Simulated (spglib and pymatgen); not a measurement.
Cs$_{2}$CdFe(CN)$_{6}$ in Fm-3m

Space group Fm-3m (No. 225); a = b = c = 10.7905 Å, α = β = γ = 90.00°

```csv
atom,site,symmetry,x,y,z
Cs,8c,-43m,0.2500,0.2500,0.2500
Cd,4b,m-3m,0.5000,0.5000,0.5000
Fe,4a,m-3m,0.0000,0.0000,0.0000
C,24e,4m.m,0.0000,0.0000,0.1744
N,24e,4m.m,0.0000,0.0000,0.2839
```

**Question.** Decompose the zone-centre vibrations into irreducible representations and say which are IR or Raman active.

**Answer.** Point group m-3m, 16 atoms in the primitive cell, 48 modes. Γ = 2A1g + 2Eg + 2T1g + 3T2g + 7T1u + 2T2u. Acoustic: T1u. IR active: 6T1u. Raman active: 2A1g + 2Eg + 3T2g. Silent: 2T1g + 2T2u. (Labels as in phonopy's character tables, standard setting.)

Coordinates from mp-1188970 of the Materials Project (computed, not measured). By spglib and pymatgen, symprec 0.01 Å.
